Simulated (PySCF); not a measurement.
Gas-phase reaction: SnH₃Cl + 2 Cl = SnHCl₃ + H₂

Method: PySCF energies plus ideal-gas RRHO corrections (1 bar). † marks an energy on the PBE0/def2-TZVP geometry and frequencies. MP2 and CCSD(T) freeze the core. Open shells (unrestricted): Cl (multiplicity 2, electronic degeneracy 6); the rest are closed-shell singlets. Spin-orbit splitting is ignored; it lowers the true energy and changes the entropy of Cl. Sn: scalar-relativistic def2 core potential, no spin-orbit coupling. SnH₃Cl, SnHCl₃: computed as isolated molecules; such fragments, hydroxides, amides, oligomers or adducts are transient or little studied in the gas. MP2 isn't extrapolated to the basis-set limit; its ΔH°(298 K) is -537.3 kJ in def2-SVP and -587.8 kJ in def2-TZVPP. CCSD(T) isn't extrapolated to the basis-set limit; its ΔH°(298 K) is -505.6 kJ in def2-SVP and -544.3 kJ in def2-TZVPP. The harmonic model lacks anharmonicity and excited electronic states, which grow with temperature; levels with a mode under 35 cm⁻¹ are left out. Soft modes under 120 cm⁻¹ make the harmonic entropy rough for SnHCl₃.

ΔH° and ΔS° at 298 K: CCSD(T)/def2-TZVPP† -544 kJ, -136 J/K; M06-2X/def2-TZVP† -598 kJ, -136 J/K; MP2/def2-SVP† -537 kJ, -136 J/K; MP2/def2-TZVPP† -588 kJ, -136 J/K; PBE0/def2-SVP† -548 kJ, -136 J/K; r2SCAN/def2-TZVP† -581 kJ, -136 J/K.

Question: With the heat capacities included, give log10 K (1 bar) at 600, 1400, 1600, 1800, 2500 K from CCSD(T)/def2-TZVPP†, M06-2X/def2-TZVP†, MP2/def2-SVP†, MP2/def2-TZVPP†, PBE0/def2-SVP†, r2SCAN/def2-TZVP†.

Answer: 
```csv
T (K),CCSD(T)/def2-TZVPP†,M06-2X/def2-TZVP†,MP2/def2-SVP†,MP2/def2-TZVPP†,PBE0/def2-SVP†,r2SCAN/def2-TZVP†
600,40.4,45.0,39.8,44.1,40.7,43.6
1400,13.4,15.4,13.1,15.0,13.5,14.8
1600,10.9,12.6,10.6,12.3,11.0,12.1
1800,8.9,10.4,8.7,10.2,9.0,10.0
2500,4.4,5.6,4.3,5.4,4.5,5.2
```
